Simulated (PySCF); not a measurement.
Gas-phase reaction: BH3 + 2 H + C3H4 (propyne) = B(CH3)3

Method: PySCF energies plus ideal-gas RRHO corrections (1 bar). † marks an energy on the PBE0/def2-TZVP geometry and frequencies. MP2 freezes the core. Open shells (unrestricted): H (multiplicity 2); the rest are closed-shell singlets. MP2 isn't extrapolated to the basis-set limit.

M06-2X/def2-TZVP† gives ΔH°(298 K) = -830 kJ.

Q: What do MP2/def2-SVP†, PBE/def2-TZVP†, ωB97M-V/def2-TZVP† give?

A: MP2/def2-SVP†: -800 kJ; PBE/def2-TZVP†: -835 kJ; ωB97M-V/def2-TZVP†: -847 kJ. For scale, ΔH°(298 K) is -830 kJ at this level, -847 kJ at ωB97M-V/def2-TZVP†, and runs from -951 to -689 kJ over the 18 levels computed.
